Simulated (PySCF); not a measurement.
Gas-phase reaction: IF₅ + Cl = ICl + 5 F

Energies from PySCF, thermal terms from the rigid-rotor harmonic-oscillator model, ideal gas at 1 bar. † marks an energy on the PBE0/def2-TZVP geometry and frequencies. MP2 freezes the core. Open shells (unrestricted): Cl (multiplicity 2, electronic degeneracy 6), F (multiplicity 2, electronic degeneracy 6); the rest are closed-shell singlets. Spin-orbit splitting is ignored; it lowers the true energy and changes the entropy of Cl, F. B3LYP is the form with VWN-RPA correlation. I: scalar-relativistic def2 core potential, no spin-orbit coupling. MP2 isn't extrapolated to the basis-set limit; its ΔH°(298 K) is 952.2 kJ in def2-SVP and 1156.1 kJ in def2-TZVPP. The harmonic model lacks anharmonicity and excited electronic states, which grow with temperature; levels with a mode under 35 cm⁻¹ are left out.

ΔH° and ΔS° at 298 K: B3LYP/def2-TZVP† 1091 kJ, 544 J/K; BLYP/def2-TZVP† 1190 kJ, 544 J/K; HF/def2-TZVP† 358 kJ, 544 J/K; M06-2X/def2-TZVP† 1075 kJ, 544 J/K; MP2/def2-TZVPP† 1156 kJ, 544 J/K; PBE0/def2-QZVP† 1130 kJ, 544 J/K.

With the heat capacities included, give log10 K (1 bar) at 800, 1400, 1600, 1800, 2500 K from B3LYP/def2-TZVP†, BLYP/def2-TZVP†, HF/def2-TZVP†, M06-2X/def2-TZVP†, MP2/def2-TZVPP†, PBE0/def2-QZVP†.


```
T (K)  B3LYP/def2-TZVP†  BLYP/def2-TZVP†  HF/def2-TZVP†  M06-2X/def2-TZVP†  MP2/def2-TZVPP†  PBE0/def2-QZVP†
-----  ----------------  ---------------  -------------  -----------------  ---------------  ---------------
800               -42.8            -49.2            5.1              -41.7            -47.0            -45.3
1400              -12.3            -16.0           15.1              -11.7            -14.7            -13.7
1600               -7.2            -10.5           16.7               -6.7             -9.4             -8.5
1800               -3.3             -6.2           18.0               -2.8             -5.2             -4.4
2500                5.4              3.4           20.8                5.8              4.1              4.6
```
